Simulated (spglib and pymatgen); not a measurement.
Cs2TcCl6 in Fm-3m

Space group Fm-3m (No. 225); a = b = c = 10.3649 Å, α = β = γ = 90.00°

| atom | site | symmetry | x | y | z |
|---|---|---|---|---|---|
| Cs | 8c | -43m | 0.2500 | 0.2500 | 0.2500 |
| Tc | 4a | m-3m | 0.0000 | 0.0000 | 0.0000 |
| Cl | 24e | 4m.m | 0.0000 | 0.0000 | 0.2285 |

### Question
Do the factor-group analysis of the Γ-point phonons.

### Answer
Point group m-3m, 9 atoms in the primitive cell, 27 modes. Γ = A1g + Eg + T1g + 2T2g + 4T1u + T2u. Acoustic: T1u. IR active: 3T1u. Raman active: A1g + Eg + 2T2g. Silent: T1g + T2u. (Labels as in phonopy's character tables, standard setting.)

Coordinates from mp-1205840 of the Materials Project (computed, not measured). By spglib and pymatgen, symprec 0.01 Å.
